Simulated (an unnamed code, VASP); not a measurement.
# Cross-check of C (Diamond) between VASP and the unnamed code

Aim: how closely do two programs agree when they are given the same cell, functional and k mesh? The cell is taken from a series of VASP runs on this material, whose earlier steps may have relaxed, scaled or displaced it; both programs get it as it stands.

Main program and level: unnamed code; plane waves, with VASP 6.6.1 beside it; relaxation of cell and atoms at BLYP.

### Step 1. The structure

It takes space group Fd-3m (No. 227, cubic). Conventional cell: a = 3.602 Å, b = 3.602 Å, c = 3.602 Å, α = 90.00°, β = 90.00°, γ = 90.00°. C has 4 C at 1.56 Å nearest.

### Step 2. VASP: relaxation of cell and atoms, BLYP

The relaxed volume is the usual yardstick between codes: its relative difference is about their pressure difference at one cell divided by the bulk modulus.

Lines of VASP's logs that name or quote its potential files are left out.

File INCAR:

```
SYSTEM = C
PREC = Accurate
ENCUT = 520
EDIFF = 1E-06
NELM = 100
ISMEAR = 0
SIGMA = 0.03
LREAL = .FALSE.
ALGO = Normal
GGA = B5
ALDAX = 1
AGGAX = 1
AGGAC = 1
ALDAC = 0
NBANDS = 10
LORBIT = 11
LWAVE = .FALSE.
LCHARG = .FALSE.
KPAR = 8
IBRION = 2
NSW = 50
ISIF = 3
EDIFFG = -0.006
```

File POSCAR:

```
C
1.0
    0.0000000000      1.8010282771      1.8010282771
    1.8010282771      0.0000000000      1.8010282771
    1.8010282771      1.8010282771      0.0000000000
C
2
Direct
    0.7500000000      0.7500000000      0.7500000000
    0.5000000000      0.5000000000      0.5000000000
```

File KPOINTS:

```
Automatic mesh
0
Gamma
10 10 10
0 0 0
```

PAW data sets: C (PBE family, release 64).

On the command line:

```bash
mpirun -np 8 vasp_std
```

Numbers of over 12 decimals in the logs are rounded to 6 here.

The log of the run:

```text
[banner, memory and clock lines left out]
running    8 mpi-ranks, on    1 nodes
 distrk:  each k-point on    1 cores,    8 groups
 distr:  one band on    1 cores,    1 groups

 POSCAR found type information on POSCAR C
 POSCAR found :  1 types and       2 ions
|                                                                             |
|           W    W    AA    RRRRR   N    N  II  N    N   GGGG   !!!           |
|           W    W   A  A   R    R  NN   N  II  NN   N  G    G  !!!           |
|           W    W  A    A  R    R  N N  N  II  N N  N  G       !!!           |
|           W WW W  AAAAAA  RRRRR   N  N N  II  N  N N  G  GGG   !            |
|           WW  WW  A    A  R   R   N   NN  II  N   NN  G    G                |
|           W    W  A    A  R    R  N    N  II  N    N   GGGG   !!!           |
|                                                                             |
|     For optimal performance we recommend to set                             |
|       NCORE = 2 up to number-of-cores-per-socket                            |
|     NCORE specifies how many cores store one orbital (NPAR=cpu/NCORE).      |
|     This setting can greatly improve the performance of VASP for DFT.       |
|     The default, NCORE=1 might be grossly inefficient on modern             |
|     multi-core architectures or massively parallel machines. Do your        |
|     Unfortunately you need to use the default for GW and RPA                |
|     calculations (for HF NCORE is supported but not extensively tested      |
|     yet).                                                                   |
|                                                                             |

|                                                                             |
|               ----> ADVICE to this user running VASP <----                  |
|                                                                             |
|     You enforced a specific xc type in the INCAR file but a different       |
|     [... a line on the potential file left out ...]
|     I HOPE YOU KNOW WHAT YOU ARE DOING!                                     |
|                                                                             |

 LDA part: xc-table for (Slater(with rela. corr.)+VWN5), standard interpolation
 POSCAR, INCAR and KPOINTS ok, starting setup
 FFT: planning ... GRIDC
 FFT: planning ... GRID_SOFT
 FFT: planning ... GRID
 WAVECAR not read
 entering main loop
       N       E                     dE             d eps       ncg     rms          rms(c)
DAV:   1     0.223109337777E+01    0.22311E+01   -0.50748E+03   964   0.780E+02
DAV:   2    -0.169996013830E+02   -0.19231E+02   -0.18674E+02  1330   0.127E+02
DAV:   3    -0.174183866725E+02   -0.41879E+00   -0.41774E+00  1080   0.149E+01
DAV:   4    -0.174193379123E+02   -0.95124E-03   -0.95121E-03  1044   0.871E-01
DAV:   5    -0.174193392948E+02   -0.13825E-05   -0.13822E-05  1042   0.310E-02    0.545E+00
DAV:   6    -0.169067289746E+02    0.51261E+00   -0.31555E-01   972   0.427E+00    0.320E+00
DAV:   7    -0.167280135465E+02    0.17872E+00   -0.42212E-01  1030   0.493E+00    0.719E-01
DAV:   8    -0.167297411601E+02   -0.17276E-02   -0.96299E-03   988   0.819E-01    0.415E-02
DAV:   9    -0.167297500906E+02   -0.89305E-05   -0.65022E-05  1054   0.719E-02    0.289E-02
DAV:  10    -0.167297568779E+02   -0.67873E-05   -0.69606E-06  1012   0.254E-02    0.891E-03
DAV:  11    -0.167297567818E+02    0.96117E-07   -0.19616E-07   704   0.442E-03
   1 F= -.16729757E+02 E0= -.16729757E+02  d E =-.167298E+02
 curvature:   0.00 expect dE= 0.000E+00 dE for cont linesearch  0.000E+00
 trial: gam= 0.00000 g(F)=  0.241E-46 g(S)=  0.304E-03 ort = 0.000E+00 (trialstep = 0.100E+01)
 search vector abs. value=  0.304E-03
 bond charge predicted
       N       E                     dE             d eps       ncg     rms          rms(c)
DAV:   1    -0.167298329212E+02   -0.76043E-04   -0.61871E-03  1010   0.688E-01    0.690E-02
DAV:   2    -0.167297588105E+02    0.74111E-04   -0.78629E-05  1012   0.751E-02    0.390E-02
DAV:   3    -0.167297334942E+02    0.25316E-04   -0.48237E-05   988   0.499E-02    0.431E-03
DAV:   4    -0.167297336984E+02   -0.20414E-06   -0.67515E-07   682   0.771E-03
   2 F= -.16729734E+02 E0= -.16729734E+02  d E =0.230834E-04
 trial-energy change:    0.000023  1 .order    0.000024   -0.000304    0.000353
 step:   0.4629(harm=  0.4629)  dis= 0.00000  next Energy=   -16.729827 (dE=-0.703E-04)
 bond charge predicted
       N       E                     dE             d eps       ncg     rms          rms(c)
DAV:   1    -0.167298564970E+02   -0.12300E-03   -0.17727E-03  1008   0.367E-01    0.369E-02
DAV:   2    -0.167298379235E+02    0.18574E-04   -0.22435E-05  1010   0.401E-02    0.209E-02
DAV:   3    -0.167298274005E+02    0.10523E-04   -0.13820E-05   984   0.267E-02    0.228E-03
DAV:   4    -0.167298272468E+02    0.15365E-06   -0.19265E-07   480   0.414E-03
   3 F= -.16729827E+02 E0= -.16729827E+02  d E =-.704651E-04
 curvature:  -0.23 expect dE=-0.579E-08 dE for cont linesearch -0.579E-08
 trial: gam=-0.00899 g(F)=  0.142E-46 g(S)=  0.250E-07 ort = 0.276E-05 (trialstep = 0.893E+00)
 search vector abs. value=  0.102E-09
 reached required accuracy - stopping structural energy minimisation
```

From OUTCAR (step 2):

```text
ion  position               nearest neighbor table
   1  0.750  0.750  0.750-   2 1.56   2 1.56   2 1.56   2 1.56
   2  0.500  0.500  0.500-   1 1.56   1 1.56   1 1.56   1 1.56

  LATTYP: Found a face centered cubic cell.
 ALAT       =     3.6020565542

 Subroutine GETGRP returns: Found 48 space group operations
 (whereof 24 operations were pure point group operations)

The static configuration has the point symmetry T_d .
 The point group associated with its full space group is O_h .

 Found     47 irreducible k-points:

   k-points           NKPTS =     47   k-points in BZ     NKDIM =     47   number of bands    NBANDS=     10

   dimension x,y,z NGX =    20 NGY =   20 NGZ =   20
   dimension x,y,z NGXF=    40 NGYF=   40 NGZF=   40

   ENCUT  =  520.0 eV  38.22 Ry    6.18 a.u.   4.74  4.74  4.74*2*pi/ulx,y,z

   NELECT =       8.0000    total number of electrons

 k-points in reciprocal lattice and weights: Automatic mesh
   0.00000000  0.00000000  0.00000000       0.001
   0.10000000  0.00000000  0.00000000       0.008
   0.20000000  0.00000000  0.00000000       0.008
   0.30000000  0.00000000  0.00000000       0.008
   0.40000000  0.00000000  0.00000000       0.008
   0.50000000  0.00000000  0.00000000       0.004
   0.10000000  0.10000000  0.00000000       0.006
   0.20000000  0.10000000  0.00000000       0.024
   0.30000000  0.10000000  0.00000000       0.024
[...]
-0.30000000  0.40000000  0.20000000       0.024
  -0.30000000  0.50000000  0.20000000       0.012

 average (electrostatic) potential at core
       1 -45.3399       2 -45.3399

 E-fermi :   9.7442

 k-point     1 :       0.0000    0.0000    0.0000
  band No.  band energies     occupation
      1     -11.2111      2.00000
      2       9.6221      2.00000
      3       9.6221      2.00000
      4       9.6221      2.00000
      5      15.2843      0.00000
      6      15.2843      0.00000
      7      15.2843      0.00000
      8      22.4278      0.00000
      9      29.0754      0.00000
    ...

 k-point     2 :       0.1000    0.0000    0.0000
  band No.  band energies     occupation
      1     -10.9416      2.00000
      2       8.0366      2.00000
      3       9.2040      2.00000
      4       9.2040      2.00000
      5      15.8373      0.00000
      6      15.8373      0.00000
      7      16.1613      0.00000
      8      22.6860      0.00000
      9      29.4883      0.00000
    ...

 k-point     3 :       0.2000    0.0000    0.0000
  band No.  band energies     occupation
      1     -10.1387      2.00000
      2       4.9590      2.00000
      3       8.3707      2.00000
      4       8.3707      2.00000
      5      16.9258      0.00000
      6      16.9258      0.00000
      7      17.2886      0.00000
      8      23.4210      0.00000
      9      30.1998      0.00000
    ...

  Total       -0.0005880     -0.0005880     -0.0005880      0.0000000      0.0000000      0.0000000
  in kB       -0.0808049     -0.0808049     -0.0808049      0.0000000      0.0000000      0.0000000
  external PRESSURE =      -0.0808049 kB  Pullay stress =       0.0000000 kB

  energy-cutoff  :      520.00
  volume of cell :       11.66
      direct lattice vectors                 reciprocal lattice vectors
    -0.000000000  1.799725253  1.799725253    -0.277820183  0.277820183  0.277820183
     1.799725253 -0.000000000  1.799725253     0.277820183 -0.277820183  0.277820183
     1.799725253  1.799725253  0.000000000     0.277820183  0.277820183 -0.277820183

 POSITION                                       TOTAL-FORCE (eV/Angst)
 -----------------------------------------------------------------------------------
      2.69959      2.69959      2.69959        -0.000000     -0.000000     -0.000000
      1.79973      1.79973      1.79973         0.000000      0.000000      0.000000
 -----------------------------------------------------------------------------------
    total drift:                                0.000000     -0.000000      0.000000

  FREE ENERGIE OF THE ION-ELECTRON SYSTEM (eV)
  ---------------------------------------------------
  free  energy   TOTEN  =       -16.7298272468 eV

  energy  without entropy=      -16.7298272468  energy(sigma->0) =      -16.72982725

 reached required accuracy - stopping structural energy minimisation

 total charge
# of ion       s       p       d       tot
------------------------------------------
    1        0.824   1.737   0.000   2.561
    2        0.824   1.737   0.000   2.561
--------------------------------------------------
tot          1.648   3.474   0.000   5.122

[... 3 further parts left out ...]
```

CONTCAR:

```
C
   1.00000000000000
    -0.0000000000000000    1.7997252529756140    1.7997252529756140
     1.7997252529756140   -0.0000000000000000    1.7997252529756140
     1.7997252529756140    1.7997252529756140    0.0000000000000000
  C
     2
Direct
     0.7500000000000000    0.7500000000000000    0.7500000000000000
     0.5000000000000000    0.5000000000000000    0.5000000000000000
```

### Step 3. The unnamed code: relaxation of cell and atoms, BLYP

The unnamed code runs on its default PAW (the set named soft_2) files.

The same cell, functional (in two slightly different forms), mesh and smearing now go to the unnamed code, which takes its cutoff from its data sets.

File input.yaml:

```yaml
crystal:
  lattice:
    - [0.0, 1.8010282771, 1.8010282771]
    - [1.8010282771, 0.0, 1.8010282771]
    - [1.8010282771, 1.8010282771, 0.0]
  atoms:
    - { symbol: C, position: [0.75, 0.75, 0.75] }
    - { symbol: C, position: [0.5, 0.5, 0.5] }
hamiltonian:
  xc: blyp
  pseudopotentials: { kind: paw }
kpoints:
  mp_grid: { grid: [10, 10, 10] }
scf:
  occupations: { method: gaussian, width: 0.03 }
relax:
  f_tol: 0.01
  max_steps: 60
  cell: { stress_tol: 0.05 }
output:
  forces: true
  stress: true
```

On the command line:

```bash
dft run input.yaml --threads 4 --pin off --max-ram 9216MiB --backend cpu --events-out ev --progress --plain --runs-dir out
```

The log of the run:

```text
Engine: dft, x86_64-unknown-linux-gnu
Pseudopotentials: kind: paw
Pseudopotential: C, paw, valence charge 4, recommended cutoff 420 eV (normal), C.paw
Functional definition: BLYP
  parameter beta = 0.0042
  parameter a = 0.04918
  parameter b = 0.132
  parameter c = 0.2533
  parameter d = 0.349
  exchange = b88_x(beta = beta)
  correlation = lyp_c(a = a, b = b, c = c, d = d)
Crystal: 2 atoms, lattice volume = 11.684 Å³
Basis set: ecut = 420 eV, 259 PW (Γ), exchange–correlation on 36×36×36 points (8 copies of the dense FFT grid, shifted against one another)
Bands: 8, of which v1, the nominal top of the filled ones, is band 4 counted from 1 (3 counted from 0)
Symmetry: 48 space group operations
Space group: Fd-3m (ITA 227), of the structure as read, at distance tolerance 2.3e-5 Å
k-points: 47 of 1000
Non-local potential: C, projectors of the file, l = 0: 2, l = 1: 2, l = 2: 1
PAW form: soft (Blöchl's): semilocal exchange-correlation on the pseudo side does not see the compensation charge
PAW frozen core: C, regenerated for the run's functional, and the local potential with it (the file was generated under x = pbe(κ = 0.804, μ = 0.219515), c = pbe(β = 0.066725))
PAW one-centre angular grid: C, 110 points (default); XC on 64 Gauss nodes
Initial density: superposition of atomic densities (neutral atoms: chi_scale 0, normalization atom), corrected by the library's trained network
Initial wavefunctions: pseudopotential atomic-orbital guess
Functional: x = b88, c = lyp
SCF iter   1: F=—  HF=-503.004413 eV  |F-HF|=—  |Δ(HF+E_count)|=         —  Δρ=1.84e-2  dr2=2.73e-2  ethr=1.77e-3  ⟨swp⟩=4.9  Hψ=2449  notcnv=0
preconditioner: auto → none  [insulator: Δε(μ)=4.532 eV  Ē_g=19.177 eV  σ=0.030 eV  W_gap=1.00  n_scr=0 (ndim 8)  ℏωp=30.7 eV  f_vac=0.000  D(μ)=0.00/eV (n_scr^D=0)  ε∞_Penn≈3.6]
SCF iter   2: F=—  HF=-502.993627 eV  |F-HF|=—  |Δ(HF+E_count)|=   1.08e-2  Δρ=7.26e-3  dr2=4.32e-3  ethr=3.41e-4  ⟨swp⟩=2.0  Hψ=933  notcnv=0
SCF iter   3: F=—  HF=-502.991665 eV  |F-HF|=—  |Δ(HF+E_count)|=   1.96e-3  Δρ=1.81e-4  dr2=1.03e-6  ethr=5.39e-5  ⟨swp⟩=2.3  Hψ=744  notcnv=0
SCF iter   4: F=—  HF=-502.991668 eV  |F-HF|=—  |Δ(HF+E_count)|=   3.15e-6  Δρ=3.54e-5  dr2=4.13e-8  ethr=1.29e-8  ⟨swp⟩=2.1  Hψ=556  notcnv=0
iter 5 did not close the SCF: its close was put off for the readings that it lacked (scf_convergence_deferred on its scf_iter line)
SCF iter   5: F=-502.991668 eV  HF=-502.991668 eV  |F-HF|=5.16e-11  |Δ(HF+E_count)|=   1.03e-7  Δρ=1.30e-6  dr2=5.31e-11  ethr=5.16e-10  ⟨swp⟩=2.1  Hψ=557  notcnv=0
SCF iter   6: F=-502.991668 eV  HF=-502.991668 eV  |F-HF|=2.33e-12  |Δ(HF+E_count)|=  9.81e-11  Δρ=1.76e-7  dr2=7.36e-13  ethr=1.00e-12  ⟨swp⟩=1.0  Hψ=1130  notcnv=0
SCF 1 converged in 6 iterations: F = -502.991668 eV  dr2 = 7.36e-13
  greatest PAW one-centre occupation: 0.637 electrons in one spin orbital (limit 2), on the C atom at site 1 (counted from 0), in its partial waves of l = 0
relax step   1: F+E_penalty+E_count = -502.99166848 eV  Δ(F+E_penalty+E_count) = +0.000e0 eV  max|allowed force component| = 5.551e-17 eV/Å  Δτ_max = 0.0000 Å  P = -1.530 GPa  Ω = 11.684 Å³  (6 SCF iters, dr2 threshold 1.00e-7 eV, accepted)
[...]
relax step   2: F+E_penalty+E_count = -502.99203873 eV  Δ(F+E_penalty+E_count) = -3.703e-4 eV  max|allowed force component| = 2.544e-16 eV/Å  Δτ_max = 0.0000 Å  P = -0.601 GPa  Ω = 11.658 Å³  energy of the carried Pulay correction = +1.958e-4 eV  (6 SCF iters, dr2 threshold 2.00e-7 eV, accepted)
[...]
relax step   3: F+E_penalty+E_count = -502.99219669 eV  Δ(F+E_penalty+E_count) = -1.580e-4 eV  max|allowed force component| = 2.591e-16 eV/Å  Δτ_max = 0.0000 Å  P = +0.003 GPa  Ω = 11.641 Å³  energy of the carried Pulay correction = +3.222e-4 eV  (6 SCF iters, dr2 threshold 2.00e-7 eV, accepted)
[...]
relax step   4: F+E_penalty+E_count = -502.99193328 eV  Δ(F+E_penalty+E_count) = +2.634e-4 eV  max|allowed force component| = 2.220e-16 eV/Å  Δτ_max = 0.0000 Å  P = -0.041 GPa  Ω = 11.641 Å³  stress off target by 4.12e-2 GPa  SCF on the basis re-selected at this cell (its energy is not comparable with the rows above)  (7 SCF iters)
basis re-selected at this cell: Δ(F+E_penalty+E_count) = +2.634e-4 eV, ΔP = -0.044 GPa vs the last step (what re-selecting the basis moved, of the pressure what is left beyond the Pulay correction that the steps carried, after the strain that the cell walked since its last selection, with what the two solves' SCF thresholds leave and, on support functions, any second-order correction that the steps lacked; it is no m [...]
SCF converged after 7 iterations
Free energy (F): -502.991933 eV
Harris-Foulkes:  -502.991933 eV  (|F-HF|=5.68e-14)
Internal energy: -502.991933 eV  (E = F + TS)
E sigma→0 (E₀):  -502.991933 eV
Fermi energy:    15.356244 eV
--- Per-component energies (eV) ---
  E_band       = 35.754539
  E_kinetic    = 184.454150
  E_local      = -128.361111  (includes V_loc(G=0)·N_el)
  E_nonlocal   = 54.888249
  E_hartree    = 28.256780
  E_xc         = -95.021920
  E_vxc        = -117.659295  (∫ρ·V_xc dr)
  E_paw        = -202.236842  (= ΣΔE_a)
  E_vpaw       = -14.081034  (= ΣTr[D̂ρ^β])
  E_aug_tail   = 0.000019  (compensation charges beyond the density's cutoff)
  E_ewald      = -344.974569
  E_core_change = 0.003309  (= ΣΔE_core)
  E_smearing   = -0.000000  (= −TS)
  E_closure    = 0.000000  (closes the sum)
  Σ components = -502.991933   (vs F -502.991933, Δ=0.00e0)
--- Forces (eV/Å), atoms counted from 1 ---
  atom   1  C      0.00000000     0.00000000     0.00000000
  atom   2  C     -0.00000000    -0.00000000    -0.00000000
  max |Σ_I F_I| component: 2.96e-16 eV/Å
--- Stress (GPa, compression-positive) ---
       -0.041222      -0.000000      -0.000000
       -0.000000      -0.041222      -0.000000
       -0.000000      -0.000000      -0.041222
  P = ⅓ Tr σ = -0.0412 GPa (-0.412 kbar)
--- Relaxed structure (3 steps of the walk, 3 accepted, 1 SCFs on fresh bases) ---
  F+E_penalty+E_count = -502.99193328 eV   max|allowed force component| = 2.220e-16 eV/Å   (the final SCF, on the basis selected at the relaxed cell)
  cell:  # Å, volume = 11.6409 Å³
    - [0, 1.798810, 1.798810]
    - [1.798810, 0, 1.798810]
    - [1.798810, 1.798810, 0]
  atoms:
    - { symbol: C, position: [0.750000, 0.750000, 0.750000] }
    - { symbol: C, position: [0.500000, 0.500000, 0.500000] }
```

The job ended after 0.81 s (4 threads of Intel Xeon at 2.60GHz (Ice Lake), shared host; peak memory 0.33 GiB).

### Step 4. Differences

Known differences besides the potentials themselves: both relaxations stop at a tolerance, which leaves soft axes loose, and VASP keeps its plane-wave basis; the cutoff is 420 eV in the unnamed code and 520 eV in VASP; the unnamed code makes its cores anew for this functional, VASP keeps those of its PBE data sets; VASP leaves aspherical gradient terms in its spheres out (LASPH is not set), the unnamed code keeps them; VASP's log shows a relativistic correction to its local exchange, the unnamed code's none; the unnamed code adds a Pulay correction to the stress that steers its cell, VASP none. Total energies have different zeros and are not compared.

The two programs side by side:

```csv
quantity,unnamed code,VASP,difference
volume (Å³),11.64,11.66,-0.15 %
"edge a after relaxation, in the typed setting (Å)",2.544,2.545,-0.05 %
```

The walks stopped with -0.04 GPa left in the unnamed code and -0.01 GPa in VASP; each walk ends within a tolerance, so the volume difference is uncertain by about these residues over the bulk modulus, most in soft cells.

### Step 5. Outcome

- difference in volume (relaxation of cell and atoms, BLYP): -0.15 %

The difference in volume is -0.15 % (relaxation of cell and atoms, BLYP), within the 1.2 % picked in this series as the mark of a large difference, as far as the stopping tolerances let one tell. Such differences can come from data sets, numerical settings and the points named under the comparisons, not from the functional's error against experiment.

[Lines on the potential files, build, host, timing and source positions are cut from VASP's logs without a mark.]

[Logs are printed without paths, hosts, clocks, repeated set-up lines and the standing remarks that a program may print on its own settings, such as how far it seeks lower states.]

[Hosts, paths, dates, database ids (printed as entryN), source tags and the programs' standing remarks are cut or masked in the printed files.]
